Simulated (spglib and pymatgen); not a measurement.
Space group P2₁/m (No. 11); a = 3.3571 Å, b = 8.1951 Å, c = 5.8112 Å, α = γ = 90.00°, β = 105.82°

```csv
atom,site,symmetry,x,y,z
Pb,2a,-1,0.0000,0.0000,0.0000
Pb,2e,m,0.2922,0.2500,0.5462
O,2e,m,0.0723,0.7500,0.1506
O,4f,1,0.6195,0.0353,0.2521
```

Task: List the strongest reflections for neutron radiation (λ = 1.5401 Å).

Result: Simulated powder pattern, neutron, λ = 1.5401 Å (kinematic, ideal powder, no thermal factors, coherent scattering alone; the 30 strongest lines at most, above 1 %, up to 2θ = 90°):

| 2θ (°) | d (Å) | I/Imax (%) | hkl |
|---|---|---|---|
| 26.95 | 3.305 | 97 | (021) |
| 35.65 | 2.515 | 71 | (101) |
| 36.27 | 2.474 | 60 | (-1 0 2) |
| 36.57 | 2.454 | 53 | (031) |
| 37.35 | 2.405 | 58 | (111) |
| 37.95 | 2.368 | 62 | (-1 1 2) |
| 42.10 | 2.144 | 22 | (121) |
| 42.65 | 2.118 | 35 | (-1 2 2) |
| 43.33 | 2.086 | 24 | (130) |
| 43.51 | 2.078 | 26 | (-1 3 1) |
| 44.15 | 2.049 | 91 | (040) |
| 53.68 | 1.706 | 100 | (122) |
| 53.99 | 1.696 | 58 | (023) |
| 54.43 | 1.684 | 83 | (-1 2 3) |
| 54.62 | 1.678 | 80 | (-2 0 1) |
| 57.99 | 1.589 | 47 | (141) |
| 58.42 | 1.578 | 39 | (-1 4 2) |
| 61.66 | 1.502 | 22 | (220) |
| 67.27 | 1.390 | 25 | (230) |
| 68.22 | 1.373 | 40 | (151) |
| 68.61 | 1.366 | 41 | (-1 5 2) |
| 71.20 | 1.323 | 36 | (024) |
| 72.76 | 1.298 | 82 | (-2 4 1) |
| 77.46 | 1.231 | 28 | (053) |
| 79.65 | 1.202 | 26 | (222) |
| 81.13 | 1.184 | 41 | (-2 2 4) |
| 84.45 | 1.146 | 25 | (071) |
| 88.44 | 1.104 | 34 | (162) |
| 88.69 | 1.102 | 30 | (063) |
| 89.05 | 1.098 | 29 | (-1 6 3) |

Coordinates from mp-1179959 of the Materials Project (computed, not measured). By spglib and pymatgen, symprec 0.01 Å.
